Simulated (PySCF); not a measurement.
Gas-phase reaction: i-Si₄H₁₀ = 3 SiH₃ + SiH

Computed with PySCF and rigid-rotor harmonic-oscillator thermochemistry at 1 bar. † marks an energy on the PBE0/def2-TZVP geometry and frequencies; other levels use their own. MP2 and CCSD(T) freeze the core. 6-31G* has spherical d functions here. Open shells (unrestricted): SiH₃ (multiplicity 2), SiH (multiplicity 2, electronic degeneracy 4); the rest are closed-shell singlets. Spin-orbit splitting is ignored; it lowers the true energy and changes the entropy of SiH. MP2 isn't extrapolated to the basis-set limit; its ΔH°(298 K) is 771.4 kJ in def2-SVP and 813.3 kJ in def2-TZVPP. CCSD(T) isn't extrapolated to the basis-set limit. The harmonic model lacks anharmonicity and excited electronic states, which grow with temperature; levels with a mode under 35 cm⁻¹ are left out. Internal rotation in i-Si₄H₁₀ is treated as a harmonic vibration of one conformer, which makes the entropy rough.

ΔH° and ΔS° at 298 K: BLYP/def2-TZVP† 725 kJ, 441 J/K; CCSD(T)/def2-SVP† 753 kJ, 441 J/K; HF/6-31G* 598 kJ, 444 J/K; HF/def2-TZVP† 593 kJ, 441 J/K; M06-2X/def2-TZVP† 785 kJ, 441 J/K; MP2/def2-TZVPP† 813 kJ, 441 J/K.

Q: With the heat capacities included, give log10 K (1 bar) at 600, 1000, 1200, 1400, 1800 K from BLYP/def2-TZVP†, CCSD(T)/def2-SVP†, HF/6-31G*, HF/def2-TZVP†, M06-2X/def2-TZVP†, MP2/def2-TZVPP†.

A: 
```
T (K)  BLYP/def2-TZVP†  CCSD(T)/def2-SVP†  HF/6-31G*  HF/def2-TZVP†  M06-2X/def2-TZVP†  MP2/def2-TZVPP†
-----  ---------------  -----------------  ---------  -------------  -----------------  ---------------
600              -40.3              -42.8      -29.0          -28.8              -45.5            -48.0
1000             -15.5              -17.0       -8.6           -8.6              -18.6            -20.1
1200              -9.4              -10.6       -3.6           -3.6              -12.0            -13.2
1400              -5.1               -6.2       -0.1           -0.2               -7.3             -8.4
1800               0.5               -0.3        4.5            4.4               -1.2             -2.0
```
